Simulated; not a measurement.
# Transmission past a defect: armchair graphene nanoribbon (N = 4, H edges), Co placed on top of one C, part 4 of 5

What does the defect do to the conductance?

DFT PBE, plane waves, PAW; relaxation of a wire's period (the session's first sound run).

So far. Step 2 (Relaxing the period): The cell's length comes to 4.324 Å with spin left out. Step 3 (The wire at its relaxed period): At the computed energy nearest the Fermi level there are 0 channels a spin; the gap is 2.46 eV.

**4. Relaxation of the scattering region (continued)**

Level of this step: DFT PBE, plane waves, PAW; relaxation of a junction in a wire, ends held.

Site moment by element, in μB:

| element | atoms | mean | spread (r.m.s.) | least | largest |
| --- | --- | --- | --- | --- | --- |
| C | 56 | 0.00 | 0.00 | -0.01 | 0.00 |
| H | 28 | 0.00 | 0.00 | 0.00 | 0.00 |
| Co | 1 | 1.23 | 0.00 | 1.23 | 1.23 |

The atoms farthest from the mean of their element:

| atom | x, y, z (Å) | site moment (μB) |
| --- | --- | --- |
| C44 | 8.15, 3.55, 15.14 | -0.01 |
| C46 | 8.15, 3.55, 16.57 | -0.01 |
| C40 | 6.91, 3.54, 14.40 | 0.00 |
| C50 | 6.90, 3.53, 17.31 | 0.00 |
| C43 | 5.68, 3.50, 15.12 | 0.00 |
| C45 | 5.68, 3.50, 16.58 | 0.00 |
| C38 | 6.90, 3.53, 12.96 | 0.00 |
| C52 | 6.89, 3.52, 18.75 | 0.00 |

The largest force component on a free atom ends at 0.053 eV/Å, under the limit of 0.07. Co ends nearest to C at 1.94 Å and C at 1.95 Å; its sphere holds +1.23 μB.

**5. The open system**

This step: DFT PBE, plane waves, PAW; transmission of a junction in a wire.

The cell is now read as a scatterer between two semi-infinite leads, named by two sites one period apart. The scattering states in its self-consistent potential are matched to the leads' states at each energy. One point across is taken, as for a wire in vacuum.

File input.yaml:

```yaml
crystal:
  lattice:
    - [12.543, 0.0, 0.0]
    - [0.0, 7.0, 0.0]
    - [0.0, 0.0, 30.2674500853]
  atoms:
    - { symbol: C, position: [0.354757898, 0.5, 0.001179639] }
    - { symbol: C, position: [0.548978842, 0.5, 0.999903585] }
    - { symbol: C, position: [0.354757898, 0.5, 0.046439409] }
    - { symbol: C, position: [0.548978842, 0.5, 0.047715463] }
    - { symbol: H, position: [0.721727157, 0.5, 0.055671512] }
    - { symbol: H, position: [0.27823797, 0.5, 0.063376107] }
    - { symbol: C, position: [0.450986285, 0.5, 0.071332156] }
    - { symbol: C, position: [0.645207229, 0.5, 0.07260821] }
    - { symbol: C, position: [0.450986285, 0.5, 0.119144034] }
    - { symbol: C, position: [0.645207229, 0.5, 0.11786798] }
    - { symbol: H, position: [0.27823797, 0.5, 0.127100083] }
    - { symbol: H, position: [0.721727157, 0.5, 0.134804679] }
    - { symbol: C, position: [0.354757898, 0.5, 0.144036782] }
    - { symbol: C, position: [0.548978842, 0.5, 0.142760728] }
    - { symbol: C, position: [0.354757898, 0.5, 0.189296552] }
    - { symbol: C, position: [0.548978842, 0.5, 0.190572605] }
    - { symbol: H, position: [0.721727157, 0.5, 0.198528655] }
    - { symbol: H, position: [0.27823797, 0.5, 0.20623325] }
    - { symbol: C, position: [0.450986285, 0.5, 0.214189299] }
    - { symbol: C, position: [0.645207229, 0.5, 0.215465353] }
    - { symbol: C, position: [0.450986285, 0.5, 0.262001177] }
    - { symbol: C, position: [0.645207229, 0.5, 0.260725123] }
    - { symbol: H, position: [0.27823797, 0.5, 0.269957226] }
    - { symbol: H, position: [0.721727157, 0.5, 0.277661821] }
    - { symbol: C, position: [0.3548027238, 0.4998614064, 0.2868846927] }
    - { symbol: C, position: [0.5489877295, 0.5003782993, 0.2855710117] }
    - { symbol: C, position: [0.3549076408, 0.4996810745, 0.3321655795] }
    - { symbol: C, position: [0.5491505774, 0.5015324716, 0.3333038794] }
    - { symbol: H, position: [0.7221543462, 0.5090806504, 0.3409341707] }
    - { symbol: H, position: [0.2784054392, 0.4994420658, 0.349212223] }
    - { symbol: C, position: [0.4512715444, 0.5004793859, 0.3569322774] }
    - { symbol: C, position: [0.6457280039, 0.5056234262, 0.3580223343] }
    - { symbol: C, position: [0.4513868457, 0.5009215304, 0.4047390538] }
    - { symbol: C, position: [0.6460534063, 0.5078393592, 0.4032456566] }
    - { symbol: H, position: [0.2787617666, 0.4989243617, 0.4130466995] }
    - { symbol: H, position: [0.7226170654, 0.5141896347, 0.4201824316] }
    - { symbol: C, position: [0.3557244257, 0.4994428067, 0.4297243528] }
    - { symbol: C, position: [0.5498039267, 0.5042016748, 0.4282108601] }
    - { symbol: C, position: [0.3568324584, 0.4989302963, 0.4751329169] }
    - { symbol: C, position: [0.5505643057, 0.5050099725, 0.4758070179] }
    - { symbol: H, position: [0.7232138178, 0.4636912331, 0.4832339349] }
    - { symbol: H, position: [0.2805353149, 0.4970364614, 0.4923373846] }
    - { symbol: C, position: [0.4532013432, 0.5006852889, 0.499639198] }
    - { symbol: C, position: [0.6501486132, 0.5068530044, 0.5001982769] }
    - { symbol: C, position: [0.4531471137, 0.499618034, 0.5479061312] }
    - { symbol: C, position: [0.6500989241, 0.5067416708, 0.5474418462] }
    - { symbol: H, position: [0.2806046883, 0.4877704337, 0.5551580031] }
    - { symbol: H, position: [0.7231253843, 0.4630416528, 0.5644455267] }
    - { symbol: C, position: [0.3567917598, 0.4935939297, 0.5723904436] }
    - { symbol: C, position: [0.5504504656, 0.5044315267, 0.571772049] }
    - { symbol: C, position: [0.3555802157, 0.4933008649, 0.6178037902] }
    - { symbol: C, position: [0.5495793051, 0.503271115, 0.6193592555] }
    - { symbol: H, position: [0.7223750066, 0.5153277239, 0.6273442405] }
    - { symbol: H, position: [0.2786480534, 0.4885107646, 0.6344693903] }
    - { symbol: C, position: [0.4511754977, 0.4984744215, 0.6428220659] }
    - { symbol: C, position: [0.6458472198, 0.5076535243, 0.6442815958] }
    - { symbol: C, position: [0.4510482817, 0.4991331459, 0.6906243441] }
    - { symbol: C, position: [0.6455467258, 0.5044691575, 0.6895033809] }
    - { symbol: H, position: [0.2782054233, 0.5005100289, 0.6984516902] }
    - { symbol: H, position: [0.7219445108, 0.5080698012, 0.7066073505] }
    - { symbol: C, position: [0.354757898, 0.5, 0.715465353] }
    - { symbol: C, position: [0.548978842, 0.5, 0.714189299] }
    - { symbol: C, position: [0.354757898, 0.5, 0.760725123] }
    - { symbol: C, position: [0.548978842, 0.5, 0.762001177] }
    - { symbol: H, position: [0.721727157, 0.5, 0.769957226] }
    - { symbol: H, position: [0.27823797, 0.5, 0.777661821] }
    - { symbol: C, position: [0.450986285, 0.5, 0.785617871] }
    - { symbol: C, position: [0.645207229, 0.5, 0.786893925] }
    - { symbol: C, position: [0.450986285, 0.5, 0.833429748] }
    - { symbol: C, position: [0.645207229, 0.5, 0.832153694] }
    - { symbol: H, position: [0.27823797, 0.5, 0.841385798] }
    - { symbol: H, position: [0.721727157, 0.5, 0.849090393] }
    - { symbol: C, position: [0.354757898, 0.5, 0.858322496] }
    - { symbol: C, position: [0.548978842, 0.5, 0.857046442] }
    - { symbol: C, position: [0.354757898, 0.5, 0.903582266] }
    - { symbol: C, position: [0.548978842, 0.5, 0.90485832] }
    - { symbol: H, position: [0.721727157, 0.5, 0.912814369] }
    - { symbol: H, position: [0.27823797, 0.5, 0.920518964] }
    - { symbol: C, position: [0.450986285, 0.5, 0.928475014] }
    - { symbol: C, position: [0.645207229, 0.5, 0.929751067] }
    - { symbol: C, position: [0.450986285, 0.5, 0.976286891] }
    - { symbol: C, position: [0.645207229, 0.5, 0.975010837] }
    - { symbol: H, position: [0.27823797, 0.5, 0.984242941] }
    - { symbol: H, position: [0.721727157, 0.5, 0.991947536] }
    - { symbol: Co, position: [0.6605020719, 0.7641417173, 0.5240923153], spin: 1.23 }
magnetization:
  spin_polarized: true
kpoints:
  mp_grid: { grid: [1, 1, 3] }
scf:
  occupations: { method: fermi_dirac, width: 0.05 }
hamiltonian:
  xc: pbe
output:
  transmission:
    e_range: [-1.5, 1.5]
    de: 0.05
    kmesh: [1, 1]
    reduced_basis: true
    leads: [[72, 0]]
  dos: { projected: true, e_range: [-4, 3] }
  write_potential: true
  write_density: true
  volumetric_format: npy
  elf: true
basis:
  ecutwfc: "340 eV"
```

The run is started by

```sh
dft run input.yaml --threads 8 --pin off --max-ram 16384MiB --backend cpu --events-out ev --progress --plain --runs-dir out
```

Numbers of over 12 decimals in the logs are rounded to 6 here.

Log:

```text
[...]
Crystal: 85 atoms, lattice volume = 2657.512 Å³
Basis set: ecut = 340 eV, 37915 PW (Γ)
Bands: 221, of which v1, the nominal top of the filled ones, is band 135 counted from 1 (134 counted from 0)
Symmetry: 1 space group operations
[...]
k-points: 2 of 3 (time reversal used)
[...]
Starting moments: Σ|m| = 1.23 μB on 1 of 85 sites
[...]
SCF iter   1: F=—  HF=-19666.250361 eV  |F-HF|=—  |Δ(HF+E_count)|=         —  Δρ=3.47e-2 (↑3.43e-2 ↓3.47e-2)  dr2=1.35e2  dr2_m=1.29e-1  M=1.000 μB ∫|m|=1.258 μB  β_m=0.30  ethr=3.10e-3  ⟨swp⟩=6.0  Hψ=4050  notcnv=0  defer=173
[...]
SCF iter   2: F=—  HF=-19628.260343 eV  |F-HF|=—  |Δ(HF+E_count)|=    3.80e1  Δρ=2.10e-2 (↑2.05e-2 ↓2.10e-2)  dr2=4.00e1  dr2_m=6.84e-2  M=1.000 μB ∫|m|=1.239 μB  β_m=0.30  ethr=3.10e-3  ⟨swp⟩=3.0  Hψ=1629  notcnv=0  defer=296
spin-set hold released at iteration 2 (site moments show no strong build): the magnetisation degrees of freedom join the quasi-Newton model from the next iteration; the mixer history was kept
SCF iter   3: F=—  HF=-19615.601681 eV  |F-HF|=—  |Δ(HF+E_count)|=    1.27e1  Δρ=7.78e-3 (↑7.15e-3 ↓7.78e-3)  dr2=3.50e0  dr2_m=1.13e-1  M=1.000 μB ∫|m|=1.299 μB  β_m=0.30  ethr=3.10e-3  ⟨swp⟩=3.8  Hψ=1378  notcnv=0  defer=296
[...]
SCF iter  21: F=-19615.394657 eV  HF=-19615.394657 eV  |F-HF|=4.19e-8  |Δ(HF+E_count)|=   3.32e-8  Δρ=1.39e-6 (↑4.24e-7 ↓1.39e-6)  dr2=6.45e-8  dr2_m=8.92e-9  M=1.001 μB ∫|m|=1.791 μB  ethr=7.75e-12  ⟨swp⟩=4.0  Hψ=2498  notcnv=0
SCF 1 converged in 21 iterations: F = -19615.394657 eV  dr2 = 6.45e-8
[...]
transmission: 12 of 112 steps passed
transmission: 23 of 112 steps passed
[...]
transmission: 112 of 112 steps passed
WARN: The output density's exchange-correlation potential varies sharply where the density is thin. Do not read a vacuum level from v_tot or v_xc, or from such a field of the output density. On a cell that repeats whose density bears no net charge and no dipole along the vacuum's axis use v_es (v_loc + v_h of the components); under efield.dipole_correction with no amplitude use v_es + v_field, which holds any externa [...]
SCF converged after 21 iterations
Magnetization: 1.0011 μB (135.0005 up, 133.9995 down)
Absolute magnetization: 1.7902 μB (∫|ρ↑−ρ↓|, with the PAW one-centre terms)
[...]
Per-site moments (μB) at R_I (Å): [(-1.0746447071504986e-7, 0.448846), (-3.489431709721531e-6, 0.586519), (1.5709074960561583e-7, 0.448846), (-2.542885208750829e-6, 0.586519), (-1.1926521239860887e-7, 0.448846), (2.4475012891358793e-7, 0.448846), (-2.22965017309658e-6, 0.586519), (-2.1885849391004087e-7, 0.448846), (-4.397743032043856e-6, 0.586519), (7.795731896479682e-7, 0.448846), (6.699197070084792e-7, 0.448846),  [...]
Free energy (F): -19615.394657 eV
[...]
Internal energy: -19615.393187 eV  (E = F + TS)
E sigma→0 (E₀):  -19615.393922 eV
Entropy (-TS):   -0.001470 eV (-0.017 meV/atom)
Fermi energy:    -1.071385 eV
[...]
--- Band table (eV) ---
  k-point 0 ↑: bands = [... 131 lower, -2.6724, -2.4377, -2.2856, -2.2412, -0.6966, -0.2680, -0.1587, -0.0911, ... 82 higher]
  k-point 1 ↑: bands = [... 131 lower, -2.6996, -2.4370, -2.2855, -2.2411, -0.6926, -0.1639, -0.1520, -0.1292, ... 82 higher]
  k-point 0 ↓: bands = [... 131 lower, -1.8659, -1.5814, -1.3851, -0.7415, -0.5622, -0.2212, -0.1402, -0.0744, ... 82 higher]
  k-point 1 ↓: bands = [... 131 lower, -1.8656, -1.5812, -1.3848, -0.7418, -0.5476, -0.1458, -0.1282, -0.0807, ... 82 higher]
--- Transmission ---
  basis      : 625 plane waves across, 56 finite elements along
  points     : 1, standing for a mesh of 1 x 1
[...]
crystal 0  : C8H4, at the sites [72, 0], period 4.3239 Å, over 18.74 Å; its Hamiltonian steps by up to 23.3 meV
[...]
channels       : 0.000000e0 up, 0.000000e0 down
[...]
slowest decay  : 0.1517 /Å at (0.0000, 0.0000)
  junction   : crystal 0 to crystal 0, 4.67 to 30.61 Å
    transmission   : 0.000000e0 up, 0.000000e0 down
[...]
```

Run time: 7.7 min. Hardware: 8 threads of Arm Neoverse V1, shared host; peak memory 7.5 GiB.

Numbers from this step:

* energy at zero smearing: -19615.3939 eV
* total moment: 1.001 μB
* absolute moment: 1.790 μB
* transmission at the energy nearest the Fermi level, spin up: 0
* transmission at the energy nearest the Fermi level, spin down: 0
* channels at the energy nearest the Fermi level, spin up: 0
* channels at the energy nearest the Fermi level, spin down: 0
* step of the lead's Hamiltonian: 23.3 meV
* slowest decay in the lead at the energy nearest the Fermi level: 0.1517 Å⁻¹

Table of transmission by energy, zero at the Fermi level:

| energy (eV) | spin up | spin down |
| --- | --- | --- |
| -1.50 | 0 | 0 |
| -1.35 | 0 | 0 |
| -1.20 | 0 | 0 |
| -1.05 | 0 | 0 |
| -0.95 | 0 | 0 |
| -0.80 | 0 | 0 |
| -0.65 | 0 | 0 |
| -0.50 | 0 | 0 |
| -0.35 | 0 | 0 |
| -0.20 | 0 | 0 |
| -0.05 | 0 | 0 |
| 0.00 | 0 | 0 |
| 0.05 | 0 | 0 |
| 0.20 | 0 | 0 |
| 0.35 | 0 | 0 |
| 0.50 | 0 | 0 |
| 0.65 | 0 | 0 |
| 0.80 | 0.953 | 0.158 |
| 0.95 | 1.98 | 0.939 |
| 1.05 | 1.94 | 1.35 |
| 1.20 | 1.93 | 1.99 |
| 1.35 | 1.93 | 1.98 |
| 1.50 | 1.92 | 1.96 |

The open channels of the lead by energy, zero at the Fermi level:

| energy (eV) | spin up | spin down |
| --- | --- | --- |
| -1.50 | 0 | 0 |
| -1.40 | 0 | 0 |
| -1.30 | 0 | 0 |
| -1.20 | 0 | 0 |
| -1.10 | 0 | 0 |
| -1.00 | 0 | 0 |
| -0.90 | 0 | 0 |
| -0.80 | 0 | 0 |
| -0.65 | 0 | 0 |
| -0.55 | 0 | 0 |
| -0.45 | 0 | 0 |
| -0.35 | 0 | 0 |
| -0.25 | 0 | 0 |
| -0.15 | 0 | 0 |
| -0.05 | 0 | 0 |
| 0.00 | 0 | 0 |
| 0.05 | 0 | 0 |
| 0.15 | 0 | 0 |
| 0.25 | 0 | 0 |
| 0.35 | 0 | 0 |
| 0.45 | 0 | 0 |
| 0.55 | 0 | 0 |
| 0.65 | 0 | 0 |
| 0.80 | 1 | 1 |
| 0.90 | 2 | 2 |
| 1.00 | 2 | 2 |
| 1.10 | 2 | 2 |
| 1.20 | 2 | 2 |
| 1.30 | 2 | 2 |
| 1.40 | 2 | 2 |
| 1.50 | 2 | 2 |

Projected DOS an atom over height of the atomic layer and energy from the Fermi level.  broadened by a Gaussian of 0.15 eV, since few k-points sample the long cell.

Ten even steps from '_' (0.00 states/eV) to '@' (5.85 states/eV), each cell a mean:
```
____________________________________________________________
______________________________..____________________________
______________________________..____________________________
______________________________--____________________________
______________________________##____________________________
______________________________--____________________________
______________________________::____________________________
______________________________**____________________________
______________________________**____________________________
______________________________++____________________________
______________________________@@____________________________
______________________________@@____________________________
______________________________--____________________________
______________________________..____________________________
______________________________--____________________________
______________________________==____________________________
______________________________..____________________________
____________________________________________________________
____________________________________________________________
____________________________________________________________
____________________________________________________________
____________________________________________________________
```
Columns: height of the atomic layer (Å) from 0.0357 to 30.1 (not evenly spaced); rows upwards: energy from the Fermi level (eV) from -3.98 to 1.47.

Site moment by element, in μB:

| element | atoms | mean | spread (r.m.s.) | least | largest |
| --- | --- | --- | --- | --- | --- |
| C | 56 | 0.00 | 0.00 | -0.01 | 0.00 |
| H | 28 | 0.00 | 0.00 | 0.00 | 0.00 |
| Co | 1 | 1.23 | 0.00 | 1.23 | 1.23 |

The atoms farthest from the mean of their element:

(Unchanged from step 4.)

Spin density in the ca plane at fractional y = 0.488, with atoms of C and H within 0.2 Å of it.

Ten even steps from '0' (-2.01 × 1e-2 e/Å³) to '9' (0.17 × 1e-2 e/Å³), each cell a mean:
```
99999999999999999999999999999999999999999999
99999999999999999999999999999999999999999999
99999999999999999999999999999999999999999999
99999999999999999999999999999999999999999999
99999999999999999999999999999999999999999999
99999999999999999999999999999999999999999999
99999999999999999999999999999999999999999999
99998789997889999999999999999999999999999999
99988507850789999999999999999999999999999999
99999989988999999999999999999999999999999999
89999999999999988999999999999999999999999999
99999889998899999999999999999999999999999999
99998888987889999999999999999999999999999999
99999889998999999999999999999999999999999999
89999999999999998999999999999999999999999999
88999999999999988999999999999999999999999999
99999999999999999999999999999999999999999999
99999999999999999999999999999999999999999999
99999999999999999999999999999999999999999999
99999999999999999999999999999999999999999999
99999999999999999999999999999999999999999999
99999999999999999999999999999999999999999999
99999999999999999999999999999999999999999999
99999999999999999999999999999999999999999999
```
Columns run along c (16.0 Å, from fractional 0.43 to 0.96 of the cell), rows up along a (12.5 Å). Atoms in or near the plane, at fractional coordinates: C at (0.48, 0.36), C at (0.48, 0.55), H at (0.48, 0.72), H at (0.49, 0.28), C at (0.50, 0.45), C at (0.50, 0.65), C at (0.55, 0.45), C at (0.55, 0.65), H at (0.56, 0.28), H at (0.56, 0.72), C at (0.57, 0.36), C at (0.57, 0.55), C at (0.62, 0.36), C at (0.62, 0.55) and more.

Valence density in the ca plane at fractional y = 0.488, with atoms of C and H within 0.2 Å of it. It is the smooth field of the valence electrons, not physical close to the nuclei.

Ten even steps from '0' (0.0 e/Å³) to '9' (2.0 e/Å³), each cell a mean:
```
00000000000000000000000000000000000000000000
00000000000000000000000000000000000000000000
00000000000000000000000000000000000000000000
00000000000000000000000000000000000000000000
00000000000000000000000000000000000000000000
00110001110000110001100001110001100001100001
13761003742113641015742124741015631125730027
67951003786568841014886568831014876578720026
99951013799999841014898889731014899999621025
46985346974347974347863346864347964358964358
13799899851114899899841014899899731125999899
25896558963225985458963236975468852237975569
78962114898789952115998789841125987789731126
78962114898779952125987679842126987789831137
24897668963225987679952126987679842237986679
02799999841013799999831014899999720015999999
03884346851014874347941016963348830026853358
02531002541003521002530014420013520014410013
00000000000000000000000000000000000000000000
00000000000000000000000000000000000000000000
00000000000000000000000000000000000000000000
00000000000000000000000000000000000000000000
00000000000000000000000000000000000000000000
00000000000000000000000000000000000000000000
```
Columns run along c (16.0 Å, from fractional 0.25 to 0.78 of the cell), rows up along a (12.5 Å). Atoms in or near the plane, at fractional coordinates: C at (0.26, 0.45), C at (0.26, 0.65), H at (0.27, 0.28), H at (0.28, 0.72), C at (0.29, 0.35), C at (0.29, 0.55), C at (0.33, 0.35), C at (0.33, 0.55), H at (0.34, 0.72), H at (0.35, 0.28), C at (0.36, 0.45), C at (0.36, 0.65), C at (0.40, 0.45), C at (0.40, 0.65) and more.

Electrostatic potential energy in the ca plane at fractional y = 0.488, with atoms of C and H within 0.2 Å of it. With pseudopotentials it is smooth inside the atoms' cores, unlike the true potential.

Ten even steps from '0' (-69 eV) to '9' (2 eV), each cell a mean:
```
99999999999999999999999999999999999999999999
99999999999999999999999999999999999999999999
99999999999999999999999999999999999999999999
99999999999999999999999999999999999999999999
99999999999999999999999999999999999999999999
99999889998899999899998999999899998999999899
89998459995589997479985689987479985699986489
35753589998535743689997326733689997437634799
01520289997203510489996104511589996105401699
57875557875567876557865668876558865568865568
79997202620289996104510489996004500589984005
78987536753578986446754678876447744678876347
13631379997314621489986215611589985116512689
13741379987314631489986215622589985116512689
78987535743578987425733589986326633689876337
89998302510389997203510489996104400699995005
79997567876579996568876589985568865589985568
69996589998569995599998579985699996489985799
99999999999999999999999999999999999999999999
99999999999999999999999999999999999999999999
99999999999999999999999999999999999999999999
99999999999999999999999999999999999999999999
99999999999999999999999999999999999999999999
99999999999999999999999999999999999999999999
```
Columns run along c (16.0 Å, from fractional 0.22 to 0.74 of the cell; values clipped at the 3rd and 97th percentile), rows up along a (12.5 Å). Atoms in or near the plane, at fractional coordinates: C at (0.22, 0.65), C at (0.26, 0.45), C at (0.26, 0.65), H at (0.27, 0.28), H at (0.28, 0.72), C at (0.29, 0.35), C at (0.29, 0.55), C at (0.33, 0.35), C at (0.33, 0.55), H at (0.34, 0.72), H at (0.35, 0.28), C at (0.36, 0.45), C at (0.36, 0.65), C at (0.40, 0.45) and more.

The transmission at the computed energy nearest the Fermi level is 0 and 0 for spin up and down, with 0 spin-up and 0 spin-down channels open in the lead. The lead's Hamiltonian steps by 23.3 meV, which the program lets pass, though it counts in the error estimate.

(Continued in part 5 of 5.)

[Logs are printed without paths, hosts, clocks, repeated set-up lines and the standing remarks that a program may print on its own settings, such as how far it seeks lower states.]

[Hosts, paths, dates, database ids (printed as entryN), source tags and the programs' standing remarks are cut or masked in the printed files.]
